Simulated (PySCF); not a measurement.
Gas-phase reaction: CH3SiHCl2 + 4 (CH3)3Si + (CH3)3SiH = 4 Si(CH3)4 + 2 SiHCl

Energies from PySCF, thermal terms from the rigid-rotor harmonic-oscillator model, ideal gas at 1 bar. † marks an energy on the PBE0/def2-TZVP geometry and frequencies; other levels use their own. MP2 and CCSD(T) freeze the core. Open shells (unrestricted): (CH3)3Si (multiplicity 2); the rest are closed-shell singlets. B3LYP is the form with VWN-RPA correlation. (CH3)3Si, SiHCl: computed as isolated molecules; such fragments, hydroxides, amides, oligomers or adducts are transient or little studied in the gas. MP2 isn't extrapolated to the basis-set limit; its ΔH°(298 K) is -263.0 kJ in def2-SVP and -276.5 kJ in def2-TZVPP. CCSD(T) isn't extrapolated to the basis-set limit. The harmonic model lacks anharmonicity and excited electronic states, which grow with temperature; levels with a mode under 35 cm⁻¹ are left out. Internal rotation in CH3SiHCl2, (CH3)3Si, (CH3)3SiH, Si(CH3)4 is treated as a harmonic vibration of one conformer, which makes the entropy rough.

ΔH° and ΔS° at 298 K: B3LYP/def2-TZVP† -274 kJ, -81 J/K; CCSD(T)/def2-SVP† -296 kJ, -81 J/K; HF/def2-TZVP† -148 kJ, -81 J/K; MP2/def2-SVP† -263 kJ, -81 J/K; PBE/def2-SVP -246 kJ, -86 J/K.

**Question.** With the heat capacities included, give log10 K (1 bar) at 600, 1200, 1400, 1600, 1800 K from B3LYP/def2-TZVP†, CCSD(T)/def2-SVP†, HF/def2-TZVP†, MP2/def2-SVP†, PBE/def2-SVP.

**Answer.** 
| T (K) | B3LYP/def2-TZVP† | CCSD(T)/def2-SVP† | HF/def2-TZVP† | MP2/def2-SVP† | PBE/def2-SVP |
|---|---|---|---|---|---|
| 600 | 19.7 | 21.6 | 8.7 | 18.7 | 16.9 |
| 1200 | 7.8 | 8.8 | 2.3 | 7.3 | 6.3 |
| 1400 | 6.1 | 6.9 | 1.4 | 5.7 | 4.8 |
| 1600 | 4.9 | 5.6 | 0.7 | 4.5 | 3.7 |
| 1800 | 3.9 | 4.5 | 0.2 | 3.6 | 2.8 |
